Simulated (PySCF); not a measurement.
Gas-phase reaction: HCN = HNC

Computed with PySCF and rigid-rotor harmonic-oscillator thermochemistry at 1 bar. 'Table' is the NASA 1993 thermochemical table (part measured, part estimated). † marks an energy on the PBE0/def2-TZVP geometry and frequencies. CCSD(T) freezes the core. All species are closed-shell singlets. CCSD(T) isn't extrapolated to the basis-set limit; its ΔH°(298 K) is 61.0 kJ in def2-SVP and 60.7 kJ in def2-TZVPP. The harmonic model lacks anharmonicity and excited electronic states, which grow with temperature; levels with a mode under 35 cm⁻¹ are left out. The table's entry may be an old estimate for HNC (not checked at source).

```json
[
 {"level": "table", "ΔH°(298 K), kJ": "59.4", "minus table": "-", "ΔG°(800 K), kJ": "55.5"},
 {"level": "CCSD(T)/def2-SVP†", "ΔH°(298 K), kJ": "61.0", "minus table": "1.6", "ΔG°(800 K), kJ": "56.8"},
 {"level": "M06-2X/def2-TZVP†", "ΔH°(298 K), kJ": "53.5", "minus table": "-5.9", "ΔG°(800 K), kJ": "49.3"},
 {"level": "PBE/def2-TZVP†", "ΔH°(298 K), kJ": "62.7", "minus table": "3.3", "ΔG°(800 K), kJ": "58.6"},
 {"level": "PBE0/def2-QZVP†", "ΔH°(298 K), kJ": "56.4", "minus table": "-3.0", "ΔG°(800 K), kJ": "52.2"},
 {"level": "PBE0/def2-SVP†", "ΔH°(298 K), kJ": "55.0", "minus table": "-4.4", "ΔG°(800 K), kJ": "50.9"},
 {"level": "LDA/def2-TZVP†", "ΔH°(298 K), kJ": "58.5", "minus table": "-0.9", "ΔG°(800 K), kJ": "54.4"}
]
```
